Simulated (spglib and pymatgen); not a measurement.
Space group I4mm (No. 107); a = b = 3.881 Å, c = 11.620 Å, α = β = γ = 90.00°

| atom | site | symmetry | x | y | z |
|---|---|---|---|---|---|
| Sr | 2a | 4mm | 0.0000 | 0.0000 | 0.9962 |
| Fe | 4b | 2mm. | 0.0000 | 0.5000 | 0.2564 |
| P | 2a | 4mm | 0.0000 | 0.0000 | 0.3447 |
| As | 2a | 4mm | 0.0000 | 0.0000 | 0.6462 |

**Question.** List all atoms of the conventional cell.

**Answer.** 10 atoms, in fractional coordinates:

```
atom       x       y       z
----  ------  ------  ------
Sr    0.0000  0.0000  0.9962
Sr    0.5000  0.5000  0.4962
Fe    0.0000  0.5000  0.2564
Fe    0.0000  0.5000  0.7564
Fe    0.5000  0.0000  0.2564
Fe    0.5000  0.0000  0.7564
P     0.0000  0.0000  0.3447
P     0.5000  0.5000  0.8447
As    0.0000  0.0000  0.6462
As    0.5000  0.5000  0.1462
```

Coordinates from mp-1218282 of the Materials Project (computed, not measured). Worked out with spglib and pymatgen to 0.01 Å.
